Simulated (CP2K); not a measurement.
# Input and output of a self-consistent single point for GaPt₃ (P1, 16 atoms in the cell) (CP2K)

Level of theory: LDA (Pade form), GPW, DZVP-MOLOPT-SR-GTH basis, GTH-PADE potentials (GTH_POTENTIALS) (CP2K 2026.2).

Input as run:

```
&GLOBAL
  PROJECT run
  RUN_TYPE ENERGY_FORCE
  PRINT_LEVEL MEDIUM
&END GLOBAL
&FORCE_EVAL
  METHOD Quickstep
  STRESS_TENSOR ANALYTICAL
  &DFT
    BASIS_SET_FILE_NAME BASIS_MOLOPT
    POTENTIAL_FILE_NAME GTH_POTENTIALS
    &QS
      METHOD GPW
      EPS_DEFAULT 1E-10
    &END QS
    &MGRID
      CUTOFF 600
      REL_CUTOFF 50
      NGRIDS 5
    &END MGRID
    &SCF
      SCF_GUESS ATOMIC
      EPS_SCF 1E-6
      MAX_SCF 100
      ADDED_MOS 42
      &DIAGONALIZATION
        ALGORITHM STANDARD
      &END DIAGONALIZATION
      &MIXING
        METHOD BROYDEN_MIXING
        ALPHA 0.3
        NBUFFER 8
        BETA 1
      &END MIXING
      &SMEAR ON
        METHOD GAUSSIAN
        SIGMA [eV] 0.1
      &END SMEAR
    &END SCF
    &KPOINTS
      SCHEME MONKHORST-PACK 3 3 4
      GAMMA_CENTERED T
    &END KPOINTS
    &XC
      &XC_FUNCTIONAL PADE
      &END XC_FUNCTIONAL
    &END XC
    &PRINT
      &MO
        EIGENVALUES T
        OCCUPATION_NUMBERS T
        NDIGITS 8
        FILENAME mo
        &EACH
          QS_SCF 0
        &END EACH
        ADD_LAST NUMERIC
      &END MO
      &MULLIKEN ON
      &END MULLIKEN
    &END PRINT
  &END DFT
  &SUBSYS
    &CELL
      A 6.65881000 0.00000000 0.00000000
      B 0.00000000 6.65881000 0.00000000
      C 0.00000000 0.00000000 5.70627000
      PERIODIC XYZ
    &END CELL
    &COORD
      SCALED
      Ga       0.49923800    -0.00174800     0.76068500
      Ga       0.50374900     0.00149200     0.23858200
      Ga       0.00553900     0.50470300     0.75235500
      Ga       0.00243100     0.49458100     0.24597300
      Pt       0.73741400     0.76676100     0.00090900
      Pt       0.26030300     0.23695900     0.00538800
      Pt       0.23911400     0.73323200     0.00037800
      Pt       0.75871700     0.26732400    -0.00156400
      Pt       0.27845900     0.77213800     0.50059600
      Pt       0.72902000     0.22136700     0.50274500
      Pt       0.22137000     0.27651100     0.50372900
      Pt       0.76953400     0.72346700     0.49643600
      Pt      -0.00124800    -0.00240800     0.74961900
      Pt      -0.00334400     0.00023700     0.24939900
      Pt       0.49919000     0.50276800     0.25090800
      Pt       0.50051400     0.50261500     0.74386400
    &END COORD
    &KIND Ga
      BASIS_SET DZVP-MOLOPT-SR-GTH
      POTENTIAL GTH-PADE-q13
    &END KIND
    &KIND Pt
      BASIS_SET DZVP-MOLOPT-SR-GTH
      POTENTIAL GTH-PADE-q18
    &END KIND
  &END SUBSYS
  &PRINT
    &FORCES ON
    &END FORCES
    &STRESS_TENSOR ON
    &END STRESS_TENSOR
  &END PRINT
&END FORCE_EVAL
```

The program printed (abridged):

```
 GLOBAL| Method name                                                        CP2K
 GLOBAL| Project name                                                        run
 GLOBAL| Run type                                                   ENERGY_FORCE

 CELL| Volume [angstrom^3]:                                           253.014589
 CELL| Vector a [angstrom]:       6.659     0.000     0.000   |a| =     6.658810
 CELL| Vector b [angstrom]:       0.000     6.659     0.000   |b| =     6.658810
 CELL| Vector c [angstrom]:       0.000     0.000     5.706   |c| =     5.706270
 CELL| Angle (b,c), alpha [degree]:                                    90.000000
 CELL| Angle (a,c), beta  [degree]:                                    90.000000
 CELL| Angle (a,b), gamma [degree]:                                    90.000000
 CELL| Numerically orthorhombic:                                             YES
 CELL| Periodicity                                                           XYZ

 DFT| Spin restricted Kohn-Sham (RKS) calculation                            RKS
 DFT| Multiplicity                                                             1
 DFT| Number of spin states                                                    1
 DFT| Charge                                                                   0
 DFT| XC density smoothing                                                  NONE
 DFT| XC derivatives                                                          PW

 QS| Method:                                                                 GPW
 QS| Density plane wave grid type                        NON-SPHERICAL FULLSPACE
 QS| Number of grid levels:                                                    5
 QS| Density cutoff [a.u.]:                                                300.0
 QS| Multi grid cutoff [a.u.]: 1) grid level                               300.0
   [... lines left out ...]
 BRILLOUIN| Wavefunction type                                            COMPLEX
 BRILLOUIN| List of Kpoints [2 Pi/Bohr]                                       19
 BRILLOUIN| Number           Weight            X              Y              Z
 BRILLOUIN|     1           0.05556       -0.33333       -0.33333       -0.25000
 BRILLOUIN|     2           0.05556       -0.33333       -0.33333        0.00000
 BRILLOUIN|     3           0.05556       -0.33333       -0.33333        0.25000
   [... 16 lines left out ...]
 *******************************************************************************

 Extrapolation method: initial_guess

 Re-scaling the density matrix to get the right number of electrons
                  # Electrons              Trace(P)               Scaling factor
                          268               268.000                        1.000

 Number of electrons:                                                        268
 Number of occupied orbitals:                                                134
 Number of molecular orbitals:                                               176

 Number of orbital functions:                                                412
 Number of independent orbital functions:                                    412
 SCF WAVEFUNCTION OPTIMIZATION

  Step     Update method      Time    Convergence         Total energy    Change
     1 NoMix/Diag. 0.30E+00      -     1.22622054     -1749.9259842760 -1.75E+03
     2 Broy./Diag. 0.30E+00      -     0.07858605     -1756.9358859484 -7.01E+00
     3 Broy./Diag. 0.30E+00      -     0.05637749     -1750.4665355735  6.47E+00
     4 Broy./Diag. 0.30E+00      -     0.04930055     -1746.7163967397  3.75E+00
     5 Broy./Diag. 0.30E+00      -     0.01453022     -1747.6692708320 -9.53E-01
     6 Broy./Diag. 0.30E+00      -     0.00776660     -1747.5726402553  9.66E-02
     7 Broy./Diag. 0.30E+00      -     0.00148168     -1747.6451561240 -7.25E-02
     8 Broy./Diag. 0.30E+00      -     0.00094527     -1747.6327705423  1.24E-02
     9 Broy./Diag. 0.30E+00      -     0.00057090     -1747.6101079482  2.27E-02
    10 Broy./Diag. 0.30E+00      -     0.00020187     -1747.6037291475  6.38E-03
    11 Broy./Diag. 0.30E+00      -     0.00002989     -1747.5998245532  3.90E-03
    12 Broy./Diag. 0.30E+00      -     0.00002710     -1747.6004065831 -5.82E-04
    13 Broy./Diag. 0.30E+00      -     0.00000171     -1747.6006070107 -2.00E-04
    14 Broy./Diag. 0.30E+00      -     0.00000126     -1747.6006436938 -3.67E-05
    15 Broy./Diag. 0.30E+00      -     0.00000014     -1747.6006389744  4.72E-06
  *** SCF run converged in    15 steps ***

  Electronic density on regular grids:       -268.0000000007       -0.0000000007
  Core density on regular grids:              267.9999999825       -0.0000000175
  Total charge density on r-space grids:       -0.0000000182
  Total charge density g-space grids:          -0.0000000182

  Overlap energy of the core charge distribution:               0.00000000264704
  Self energy of the core charge distribution:              -2582.74477275029267
  Core Hamiltonian energy:                                    609.93064968053204
  Hartree energy:                                             404.69644371157790
  Exchange-correlation energy:                               -179.48023376160157
  Smearing free energy correction:                             -0.00272585832209
  Fermi energy:                                                 0.46879412340786

  Total energy:                                             -1747.60063897436589
  Total energy (extrapolated to sigma->0):                  -1747.59927604520476

                     Mulliken Population Analysis

 #  Atom  Element  Kind  Atomic population                           Net charge
       1     Ga       1         11.959406                              1.040594
       2     Ga       1         11.954490                              1.045510
       3     Ga       1         11.956622                              1.043378
       4     Ga       1         11.954331                              1.045669
       5     Pt       2         18.420871                             -0.420871
       6     Pt       2         18.406484                             -0.406484
       7     Pt       2         18.419563                             -0.419563
       8     Pt       2         18.407396                             -0.407396
       9     Pt       2         18.393131                             -0.393131
      10     Pt       2         18.386834                             -0.386834
      11     Pt       2         18.388378                             -0.388378
      12     Pt       2         18.391858                             -0.391858
   [... lines left out ...]
 FORCES|      7 -5.42599747E-03 -3.46741157E-04  6.77947125E-05   5.43748784E-03
 FORCES|      8  3.54931346E-03  3.30024820E-03  5.70410548E-04   4.88002381E-03
 FORCES|      9  1.54745189E-03  7.24250872E-03 -5.63940341E-04   7.42742005E-03
 FORCES|     10 -7.26471095E-03 -1.98941066E-03 -1.18809877E-03   7.62531039E-03
 FORCES|     11 -1.31901696E-03  1.19730023E-03 -1.01737004E-05   1.78141435E-03
 FORCES|     12  8.09468686E-03 -2.85331589E-03  8.41455541E-04   8.62400222E-03
 FORCES|     13  2.63146200E-04 -2.03258538E-04  3.55492142E-04   4.86759303E-04
 FORCES|     14  1.76300447E-03 -2.52287126E-03  8.87039239E-04   3.20310830E-03
 FORCES|     15  1.81523227E-03 -2.69824473E-03 -2.13688544E-03   3.89125587E-03
 FORCES|     16  1.42612457E-03 -3.01466898E-03  3.99635174E-03   5.20508286E-03
 FORCES| Sum     1.09792888E-04  3.13767163E-05  2.65692889E-05
 FORCES| Total atomic force                                       1.17238662E-04

 STRESS| Analytical stress tensor [bar]
 STRESS|                        x                   y                   z
 STRESS|      x       -4.00250648156E+05  -2.28583394701E+03   3.72897950920E+02
 STRESS|      y       -2.28583394701E+03  -3.99363544133E+05   5.45414709584E+02
 STRESS|      z        3.72897950920E+02   5.45414709584E+02  -3.73112578637E+05
 STRESS| 1/3 Trace                                            -3.90908923642E+05
```

The run converged in 15 iterations.

The starting cell comes from a database of computed structures (which also holds hypothetical and non-ambient phases and stackings), without a prior relaxation at this level. Its atoms were displaced at random from the sites of space group no. 127. Spin polarisation is off. Values carry the incompleteness of an atom-centred basis. With a pressure of about -39 GPa the cell is away from its equilibrium volume at this level.

Cost on one core of a shared machine: roughly 5 min.
